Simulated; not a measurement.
Unnamed-code run on Ta3Re (P1, 4 atoms in the cell): self-consistent single point

Level of theory: LDA (PW92), default PAW files made with PBE (plane waves; the unnamed code).

Input as run:

Input for the unnamed code:
```yaml
crystal:
  lattice:
    - [0.00000000, 3.23751500, 3.23751500]
    - [3.23751500, 0.00000000, 3.23751500]
    - [3.23751500, 3.23751500, 0.00000000]
  atoms:
    - { symbol: Ta, position: [0.25407700, 0.25347900, 0.24809800] }
    - { symbol: Ta, position: [0.74427800, 0.75278900, 0.74497400] }
    - { symbol: Ta, position: [0.50371200, 0.50199900, 0.49812600] }
    - { symbol: Re, position: [-0.00206800, -0.00826600, 0.00880100] }
basis:
  ecutwfc: 30.9 Ry
kpoints:
  mp_grid: { grid: [6, 6, 6], shift: [0.5, 0.5, 0.5] }
hamiltonian:
  xc: lda
  pseudopotentials: { kind: paw }
scf:
  occupations: { method: methfessel_paxton, width: 0.01 Ry }
output:
  forces: true
  eigenvalues: true
  stress: true
```

Log, with long lists cut:

```
WARN dft: RAYON_NUM_THREADS=1 ignored (pool sized by the plan → 1); use --threads N
Pseudopotentials: kind: paw
Pseudopotential: Ta, paw, valence charge 13
Pseudopotential: Re, paw, valence charge 15
Crystal: 4 atoms, lattice volume = 67.868 Å³
Basis set: ecut = 420.4159175005146 eV, 1363 PW (Γ)
Bands: 33, of which v1, the nominal top of the filled ones, is band 27 counted from 1 (26 counted from 0)
Symmetry: 1 space group operations
Space group: P1 (ITA 1), of the structure as read, at distance tolerance 4.1e-5 Å
k-points: 108 of 216 (time reversal used)
PAW frozen core: Ta, regenerated for the run's functional, and the local potential with it
PAW frozen core: Re, regenerated for the run's functional, and the local potential with it
Initial density: superposition of atomic densities (neutral atoms: chi_scale 0, normalization atom), corrected by the library's trained network
Initial wavefunctions: pseudopotential atomic-orbital guess
Eigensolver: davidson
Functional: x = slater, c = lda
SCF iter   1: F=—  HF=-39656.265181 eV  |F-HF|=—  |Δ(HF+E_count)|=         —  Δρ=9.26e-3  dr2=1.03e-1  ethr=1.77e-3  ⟨swp⟩=4.3  Hψ=12584  notcnv=0
all-band conjugate gradients solve this SCF's bands
preconditioner: auto → Kerker (q_TF=auto, 2.626 Å⁻¹)
SCF iter   2: F=—  HF=-39656.252494 eV  |F-HF|=—  |Δ(HF+E_count)|=   1.27e-2  S|Δr|=    0.00e0  Δρ=5.14e-3  dr2=2.97e-2  ethr=1.91e-4  ⟨swp⟩=1.0  Hψ=4429  notcnv=0
SCF iter   3: F=—  HF=-39656.246432 eV  |F-HF|=—  |Δ(HF+E_count)|=   6.06e-3  S|Δr|=    0.00e0  Δρ=6.34e-4  dr2=2.71e-4  ethr=5.51e-5  ⟨swp⟩=2.0  Hψ=4395  notcnv=0
SCF iter   4: F=—  HF=-39656.246359 eV  |F-HF|=—  |Δ(HF+E_count)|=   7.37e-5  S|Δr|=    0.00e0  Δρ=6.48e-5  dr2=3.59e-6  ethr=5.02e-7  ⟨swp⟩=2.0  Hψ=4644  notcnv=0
SCF iter   5: F=—  HF=-39656.246360 eV  |F-HF|=—  |Δ(HF+E_count)|=   1.40e-6  S|Δr|=    0.00e0  Δρ=1.15e-5  dr2=6.52e-8  ethr=1.85e-10  ⟨swp⟩=7.7  Hψ=17060  notcnv=0
SCF iter   6: F=-39656.246360 eV  HF=-39656.246360 eV  |F-HF|=1.08e-9  |Δ(HF+E_count)|=   1.25e-8  S|Δr|=    0.00e0  Δρ=1.64e-6  dr2=2.02e-9  ethr=1.21e-10  ⟨swp⟩=2.1  Hψ=12443  notcnv=0
SCF 1 converged in 6 iterations: F = -39656.246360 eV  dr2 = 2.02e-9
SCF converged after 6 iterations
Stability not checked (fill_not_monotonic)
Free energy (F): -39656.246360 eV
Harris-Foulkes:  -39656.246360 eV  (|F-HF|=1.08e-9)
Internal energy: -39656.245940 eV  (E = F + TS)
E sigma→0 (E₀):  -39656.246255 eV
Entropy (-TS):   -0.000420 eV (-0.105 meV/atom)
Fermi energy:    19.724305 eV
Step filling:    the computed levels leave a gap of 0.0002 eV = 0.0 smearing widths
--- Per-component energies (eV) ---
  E_band       = -403.113928
  E_kinetic    = 1639.883836
  E_local      = -2465.974832  (includes V_loc(G=0)·N_el)
  E_nonlocal   = 116.968179
  E_hartree    = 863.231867
  E_xc         = -1051.475138
  E_vxc        = -917.067527  (∫ρ·V_xc dr)
  E_paw        = -32849.071968  (= ΣΔE_a)
  E_vpaw       = -503.387100  (= ΣTr[D̂ρ^β])
  E_aug_tail   = 0.000327  (compensation charges beyond the density's cutoff)
  E_ewald      = -5910.903996
  E_core_change = 1.095785  (= ΣΔE_core)
  E_smearing   = -0.000420  (= −TS)
  E_closure    = 0.000000  (closes the sum)
  Σ components = -39656.246360   (vs F -39656.246360, Δ=0.00e0)
--- Forces (eV/Å), atoms counted from 1 ---
  atom   1  Ta    -0.06863217    -0.06469822    -0.40939371
  atom   2  Ta     0.12804315     0.64477914     0.15755917
  atom   3  Ta    -0.02042263    -0.18970851    -0.27606972
  atom   4  Re    -0.03898962    -0.39037653     0.52791168
  max |Σ_I F_I| component: 7.42e-6 eV/Å
--- Stress (GPa, compression-positive) ---
      -10.253473       0.213863       0.274906
        0.213863     -10.152131       0.087470
        0.274906       0.087470     -10.055672
  P = ⅓ Tr σ = -10.1538 GPa (-101.538 kbar)
  The stress holds the Pulay correction. Without it, at fixed plane waves, as pw.x and ABINIT print it: P = -10.2113 GPa
--- Band table (eV; the first three rows and the last of 108) ---
  k-point 0: bands = ["-59.7762", "-47.3977", "-47.3379", "-47.0990", "-21.6379", "-21.6350", "-21.6253", "-14.1900", "-14.1340", "-14.1163", "-14.0103", "-14.0036", "-13.9848", "-13.4337", "-13.4179", "-13.3925", "11.4859", "15.2983", "15.3041", [...]
  k-point 1: bands = ["-59.7761", "-47.3886", "-47.3406", "-47.1058", "-21.6383", "-21.6353", "-21.6258", "-14.2455", "-14.2086", "-14.1401", "-13.9935", "-13.9316", "-13.8782", "-13.4821", "-13.4212", "-13.3812", "12.1030", "15.6435", "15.7599", [...]
  k-point 2: bands = ["-59.7761", "-47.3720", "-47.3470", "-47.1167", "-21.6391", "-21.6350", "-21.6270", "-14.2885", "-14.2113", "-14.1943", "-13.9396", "-13.9154", "-13.8603", "-13.4965", "-13.4061", "-13.3672", "13.4346", "16.1750", "16.3700", [...]
  k-point 107: bands = ["-59.7761", "-47.3649", "-47.3513", "-47.1197", "-21.6383", "-21.6353", "-21.6279", "-14.2842", "-14.2511", "-14.1729", "-13.9265", "-13.9108", "-13.8894", "-13.4897", "-13.3903", "-13.3640", "14.5393", "15.1130", "16.7369", [...]
```

The run converged in 6 iterations.

The starting cell comes from a database of computed structures (which also holds hypothetical and non-ambient phases and stackings), without a prior relaxation at this level. Its atoms were displaced at random from the sites of space group no. 225. Spin-orbit coupling is off. Spin polarisation is off. With a pressure of about -10 GPa the cell is away from its equilibrium volume at this level. The unnamed code's pressure includes its estimate of the finite-basis (Pulay) stress.
